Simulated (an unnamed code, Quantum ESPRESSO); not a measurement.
# Screening and band shifts of Ga2O2, 1 layer, part 6 of 6

Aim: how Ga2O2, 1 layer screens a field along its normal, and what the field does to its bands.

Quantum ESPRESSO 7.5; plane-wave DFT, PBE, GBRV ultrasoft pseudopotentials; geometry and cross-check by the unnamed code with PAW datasets.

So far. Step 14 (Valence density): The density integrates to 50.000 electrons, as the 50 of the input ask. Step 19 (The same in the unnamed code: field 0.1 V/Å): At 0.1 V/Å the unnamed code's dipole is 0.0226 e Å against 0.0226 from pw.x.

### Step 22. SCF with pw.x, with nosym = True

A sensitivity test on the input.

Level of this step: plane-wave DFT, PBE, GBRV ultrasoft pseudopotentials (Quantum ESPRESSO 7.5).

Input file f1.w0.in:

```
&control
  prefix = 'f1.w0'
  outdir = './out'
  pseudo_dir = './pseudo'
  calculation = 'scf'
  tprnfor = .true.
  tefield = .true.
  dipfield = .true.
/
&system
  ibrav = 0
  nat = 4
  ntyp = 2
  ecutwfc = 40
  ecutrho = 200
  occupations = 'smearing'
  smearing = 'fd'
  degauss = 0.004
  edir = 3
  emaxpos = 0.97
  eopreg = 0.04
  eamp = 0.00194469
  nosym = .true.
/
&electrons
  conv_thr = 1e-09
  mixing_beta = 0.4
  electron_maxstep = 120
  mixing_mode = 'plain'
/
ATOMIC_SPECIES
  O   15.9990  o_pbe_v1.2.uspp.F.UPF
  Ga  69.7230  ga_pbe_v1.4.uspp.F.UPF
CELL_PARAMETERS angstrom
  3.09854417029834 -0.00000000000000 -0.00000000000000
  -1.54927208514917 2.68341796622654 -0.00000000000000
  -0.00000000000000 -0.00000000000000 21.09983285910000
ATOMIC_POSITIONS crystal
  O   0.333333333333 0.666666666667 0.405902183692
  Ga  0.000000000000 -0.000000000000 0.440653283074
  Ga  -0.000000000000 -0.000000000000 0.559346322207
  O   0.333333333333 0.666666666667 0.594098211026
K_POINTS automatic
  12 12 1 0 0 0
```

Run with:

```console
$ OMP_NUM_THREADS=1 mpirun -n 4 pw.x -nk 4 -in f1.w0.in > f1.w0.out
```

Output:

```text
[banner, memory and clock lines left out]
Program PWSCF v.7.5 starts
[citation notice left out]

[...]
bravais-lattice index     =            0
     lattice parameter (alat)  =       5.8554  a.u.
     unit-cell volume          =    1183.9180 (a.u.)^3
     number of atoms/cell      =            4
     number of atomic types    =            2
     number of electrons       =        50.00
     number of Kohn-Sham states=           30
     kinetic-energy cutoff     =      40.0000  Ry
     charge density cutoff     =     200.0000  Ry
     scf convergence threshold =      1.0E-09
     mixing beta               =       0.4000
     number of iterations used =            8  plain     mixing
     Exchange-correlation=  SLA  PW   PBX  PBC
                           (   1   4   3   4   0   0   0)

[...]
PseudoPot. # 1 for O  read from file:
     ./pseudo/o_pbe_v1.2.uspp.F.UPF
     Pseudo is Ultrasoft + core correction, Zval =  6.0
     Generated by new atomic code, or converted to UPF format
     Using radial grid of  737 points,  5 beta functions with:
                l(1) =   0
                l(2) =   0
                l(3) =   1
                l(4) =   1
                l(5) =   2
     Q(r) pseudized with  8 coefficients,  rinner =    0.900   0.900   0.900
                                                       0.900   0.900

     PseudoPot. # 2 for Ga read from file:
     ./pseudo/ga_pbe_v1.4.uspp.F.UPF
     Pseudo is Ultrasoft + core correction, Zval = 19.0
     Generated by new atomic code, or converted to UPF format
     Using radial grid of  871 points,  6 beta functions with:
                l(1) =   0
                l(2) =   0
                l(3) =   1
                l(4) =   1
                l(5) =   2
                l(6) =   2
     Q(r) pseudized with  8 coefficients,  rinner =    1.250   1.250   1.250
                                                       1.250   1.250

     atomic species   valence    mass     pseudopotential
     O                 6.00    15.99900     O ( 1.00)
     Ga               19.00    69.72300     Ga( 1.00)

     No symmetry found

[...]
number of k points=    74  Fermi-Dirac smearing, width (Ry)=  0.0040
[...]
Dense  grid:    56573 G-vectors     FFT dimensions: (  27,  27, 180)

     Smooth grid:    40475 G-vectors     FFT dimensions: (  24,  24, 162)

     Check: negative core charge=   -0.000001

     Initial potential from superposition of free atoms

     starting charge      48.0000, renormalised to      50.0000

     negative rho (up, down):  2.817E-03 0.000E+00

     Adding external electric field

     Computed dipole along edir(3) :
        Dipole               -0.0000 Ry au,         -0.0000 Debye
        Dipole field         -0.0000 Ry au,

        E field amplitude [Ha a.u.]:  1.9447E-03
        Potential amp.        0.1489 Ry
        Total length         38.2780 bohr

     Starting wfcs are   32 randomized atomic wfcs

     Self-consistent Calculation

     iteration #  1     ecut=    40.00 Ry     beta= 0.40
     Davidson diagonalization with overlap
     ethr =  1.00E-02,  avg # of iterations =  7.2

     negative rho (up, down):  1.552E-03 0.000E+00

     Adding external electric field

     Computed dipole along edir(3) :
        Dipole                0.0914 Ry au,          0.2324 Debye
        Dipole field          0.0010 Ry au,

        E field amplitude [Ha a.u.]:  1.9447E-03
        Potential amp.        0.0746 Ry
        Total length         38.2780 bohr

     total energy              =    -892.66655880 Ry
     estimated scf accuracy    <       8.21951341 Ry

     iteration #  2     ecut=    40.00 Ry     beta= 0.40
[...]
negative rho (up, down):  1.104E-03 0.000E+00

[...]
Dipole               -0.0569 Ry au,         -0.1447 Debye
[...]
E field amplitude [Ha a.u.]:  1.9447E-03
[...]
total energy              =    -895.26911426 Ry
     estimated scf accuracy    <       0.84875092 Ry

     iteration #  3     ecut=    40.00 Ry     beta= 0.40
[...]
negative rho (up, down):  8.449E-04 0.000E+00

[...]
Dipole                0.1260 Ry au,          0.3203 Debye
[...]
E field amplitude [Ha a.u.]:  1.9447E-03
[...]
total energy              =    -895.39900603 Ry
     estimated scf accuracy    <       0.11697645 Ry

     iteration #  4     ecut=    40.00 Ry     beta= 0.40
[...]
negative rho (up, down):  6.966E-04 0.000E+00

[...]
Dipole               -0.0121 Ry au,         -0.0307 Debye
[...]
E field amplitude [Ha a.u.]:  1.9447E-03
[...]
total energy              =    -895.40496758 Ry
     estimated scf accuracy    <       0.04439124 Ry

     iteration #  5     ecut=    40.00 Ry     beta= 0.40
[...]
negative rho (up, down):  6.066E-04 0.000E+00

[...]
Dipole                0.0502 Ry au,          0.1276 Debye
[...]
E field amplitude [Ha a.u.]:  1.9447E-03
[...]
total energy              =    -895.40697041 Ry
     estimated scf accuracy    <       0.01871734 Ry

     iteration #  6     ecut=    40.00 Ry     beta= 0.40
[...]
negative rho (up, down):  5.503E-04 0.000E+00

[...]
Dipole                0.0404 Ry au,          0.1026 Debye
[...]
E field amplitude [Ha a.u.]:  1.9447E-03
[...]
total energy              =    -895.40889552 Ry
     estimated scf accuracy    <       0.00233495 Ry

[...]
iteration #  9     ecut=    40.00 Ry     beta= 0.40
[...]
negative rho (up, down):  4.858E-04 0.000E+00

[...]
Dipole                0.0427 Ry au,          0.1086 Debye
[...]
E field amplitude [Ha a.u.]:  1.9447E-03
[...]
total energy              =    -895.40950068 Ry
     estimated scf accuracy    <       0.00000091 Ry

     iteration # 10     ecut=    40.00 Ry     beta= 0.40
[...]
negative rho (up, down):  4.786E-04 0.000E+00

[...]
Dipole                0.0427 Ry au,          0.1085 Debye
[...]
E field amplitude [Ha a.u.]:  1.9447E-03
[...]
total energy              =    -895.40950087 Ry
     estimated scf accuracy    <       0.00000007 Ry

     iteration # 11     ecut=    40.00 Ry     beta= 0.40
[...]
negative rho (up, down):  4.743E-04 0.000E+00

[...]
Dipole                0.0427 Ry au,          0.1085 Debye
[...]
E field amplitude [Ha a.u.]:  1.9447E-03
[...]
total energy              =    -895.40950087 Ry
     estimated scf accuracy    <       0.00000003 Ry

     iteration # 12     ecut=    40.00 Ry     beta= 0.40
[...]
negative rho (up, down):  4.680E-04 0.000E+00

[...]
Dipole                0.0427 Ry au,          0.1085 Debye
[...]
E field amplitude [Ha a.u.]:  1.9447E-03
[...]
End of self-consistent calculation

          k = 0.0000 0.0000 0.0000 (  5007 PWs)   bands (ev):

   -95.2840 -95.2840 -95.2593 -95.2593 -95.2569 -95.2305 -20.9329 -20.8522
   -15.9484 -15.9484 -15.9029 -15.9029 -15.8306 -15.6807 -15.6807 -15.5457
   -15.5457 -15.4569  -8.8785  -5.6329  -4.3288  -4.3288  -4.2704  -4.2704
    -2.9238  -0.7310   2.1974   3.8376   4.4242   4.8217

          k = 0.0000 0.0962 0.0000 (  4999 PWs)   bands (ev):

   -95.2840 -95.2840 -95.2593 -95.2593 -95.2569 -95.2305 -20.8932 -20.8153
   -15.9459 -15.9343 -15.8904 -15.8883 -15.8120 -15.6867 -15.6812 -15.5585
   -15.5471 -15.4332  -8.7898  -5.6521  -4.6951  -4.6210  -4.4058  -4.3432
    -2.7819  -0.3329   2.4655   3.9816   4.5504   4.9683

[...]
the Fermi energy is    -1.4327 ev

!    total energy              =    -895.40950089 Ry
     estimated scf accuracy    <          6.9E-10 Ry
     smearing contrib. (-TS)   =      -0.00000000 Ry
     internal energy E=F+TS    =    -895.40950089 Ry

     The total energy is F=E-TS. E is the sum of the following terms:
     one-electron contribution =   -4683.08720662 Ry
     hartree contribution      =    2344.99398463 Ry
     xc contribution           =    -111.81455502 Ry
     ewald contribution        =    1554.49842283 Ry
     electric field correction =      -0.00014672 Ry

     convergence has been achieved in  12 iterations

     negative rho (up, down):  4.680E-04 0.000E+00

     Forces acting on atoms (cartesian axes, Ry/au):

     atom    1 type  1   force =     0.00000003    0.00000006   -0.00327348
     atom    2 type  2   force =    -0.00000014   -0.00000005    0.00306193
     atom    3 type  2   force =     0.00000005   -0.00000006   -0.00013579
     atom    4 type  1   force =     0.00000006    0.00000006    0.00034733

     Total force =     0.004498     Total SCF correction =     0.000069

[...]
```

Beside the run it was changed from:

```
                     quantity   this run  unchanged run  difference
dipole along the normal (e·Å)    0.02259        0.02259           0
             free energy (eV)  -12182.67      -12182.67           0
               SCF iterations         12              8
```

The free energy moves by +0 meV an atom.

This run starts from superposed atoms, the unchanged one from a saved density, so their iteration counts don't compare.

The physical values in this table stay within 0.05 %.

### Step 23. The arithmetic

α = Δp/E = (0.02259 − (0.00000)) e Å / 0.1 V/Å = 0.2259 e Å²/V; times e/(4πε₀) = 14.40 V Å this is 3.253 Å³. With A = 8.315 Å², 4πα/A = 4.916 Å.

### Step 24. Results

```json
{
  "polarisability along the normal, a cell": "3.25 Å³",
  "sheet polarisability 4πα/A": "4.92 Å",
  "dipole without a field": "0 e·Å",
  "Kohn-Sham ionisation potential, upper face": "6.94 eV",
  "gap along the path at 0 V/Å": "1.61 eV",
  "gap along the path at 0.2 V/Å": "1.61 eV",
  "gap along the path at 0.4 V/Å": "1.60 eV"
}
```

In words: The sheet answers a field with a polarisability of 3.25 Å³ a cell, or 4πα/A = 4.92 Å (PBE, GBRV ultrasoft). In pw.x the dipole follows the field linearly over the range tried. A perfect conductor 4.92 Å thick would screen alike; the outer atoms lie 3.97 Å apart. At 0.1 V/Å the sheet takes 0.492 eV off the potential drop. At 0.2 V/Å the gap along the path is unchanged within 0.01 eV. Quantum ESPRESSO and the unnamed code give 3.253 and 3.258 Å³ for the polarisability (pw.x from 0 and 0.1 V/Å, the unnamed code from ±0.1 V/Å), which agree. The ions stay at their zero-field places, so this is the electrons' response alone. Semilocal gaps are too small, and in strong fields empty levels can belong to the vacuum. Spin-orbit coupling is left out; depending on the atoms that carry the levels of interest, it can split and shift them by some tens of meV.

[Logs are printed without paths, hosts, clocks, repeated set-up lines and the standing remarks that a program may print on its own settings, such as how far it seeks lower states.]

[Hosts, paths, dates, database ids (printed as entryN), source tags and the programs' standing remarks are cut or masked in the printed files.]

[Maps of the electrostatic potential energy from the unnamed code leave out the sawtooth potential of an applied field or a dipole correction, so their vacuum need not be flat; planar profiles and work functions include it.]
